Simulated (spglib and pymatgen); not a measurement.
Consider the following.

```yaml
crystal:
  lattice:
    - [7.46437, 0.00000, 0.00000]
    - [0.00000, 7.23137, 0.00000]
    - [-7.34456, 0.00000, 13.13756]
  atoms:
    - { symbol: Na, position: [0.05630, 0.03098, 0.28533] }
    - { symbol: Na, position: [0.94370, 0.96902, 0.71467] }
    - { symbol: Na, position: [0.94370, 0.53098, 0.21467] }
    - { symbol: Na, position: [0.05630, 0.46902, 0.78533] }
    - { symbol: Na, position: [0.27533, 0.00149, 0.10683] }
    - { symbol: Na, position: [0.72467, 0.99851, 0.89317] }
    - { symbol: Na, position: [0.72467, 0.50149, 0.39317] }
    - { symbol: Na, position: [0.27533, 0.49851, 0.60683] }
    - { symbol: Na, position: [0.68734, 0.00312, 0.39609] }
    - { symbol: Na, position: [0.31266, 0.99688, 0.60391] }
    - { symbol: Na, position: [0.31266, 0.50312, 0.10391] }
    - { symbol: Na, position: [0.68734, 0.49688, 0.89609] }
    - { symbol: Ga, position: [0.33317, 0.64548, 0.41787] }
    - { symbol: Ga, position: [0.66683, 0.35452, 0.58213] }
    - { symbol: Ga, position: [0.66683, 0.14548, 0.08213] }
    - { symbol: Ga, position: [0.33317, 0.85452, 0.91787] }
    - { symbol: Se, position: [0.65405, 0.80271, 0.07352] }
    - { symbol: Se, position: [0.34595, 0.19729, 0.92648] }
    - { symbol: Se, position: [0.34595, 0.30271, 0.42648] }
    - { symbol: Se, position: [0.65405, 0.69729, 0.57352] }
    - { symbol: Se, position: [0.65638, 0.24880, 0.22895] }
    - { symbol: Se, position: [0.34362, 0.75120, 0.77105] }
    - { symbol: Se, position: [0.34362, 0.74880, 0.27105] }
    - { symbol: Se, position: [0.65638, 0.25120, 0.72895] }
    - { symbol: Se, position: [0.04643, 0.75971, 0.42783] }
    - { symbol: Se, position: [0.95357, 0.24029, 0.57217] }
    - { symbol: Se, position: [0.95357, 0.25971, 0.07217] }
    - { symbol: Se, position: [0.04643, 0.74029, 0.92783] }
```

### Question
Determine the space group and list the independent atoms.

### Answer
Monoclinic, point group 2/m, Pearson symbol mP28; the primitive cell holds 28 atoms. Sites, in one of the equivalent choices of origin:

Space group P2₁/c (No. 14); a = 7.4644 Å, b = 7.2314 Å, c = 15.0512 Å, α = γ = 90.00°, β = 119.21°

```json
[
 {"atom": "Na", "site": "4e", "symmetry": "1", "x": "0.0563", "y": "0.0310", "z": "0.2853"},
 {"atom": "Na", "site": "4e", "symmetry": "1", "x": "0.2753", "y": "0.0015", "z": "0.1068"},
 {"atom": "Na", "site": "4e", "symmetry": "1", "x": "0.3127", "y": "0.5031", "z": "0.1039"},
 {"atom": "Ga", "site": "4e", "symmetry": "1", "x": "0.6668", "y": "0.1455", "z": "0.0821"},
 {"atom": "Se", "site": "4e", "symmetry": "1", "x": "0.3459", "y": "0.3027", "z": "0.4265"},
 {"atom": "Se", "site": "4e", "symmetry": "1", "x": "0.6564", "y": "0.2488", "z": "0.2289"},
 {"atom": "Se", "site": "4e", "symmetry": "1", "x": "0.0464", "y": "0.7597", "z": "0.4278"}
]
```

Structure: Materials Project mp-17148, relaxed with DFT. Worked out with spglib and pymatgen to 0.01 Å.
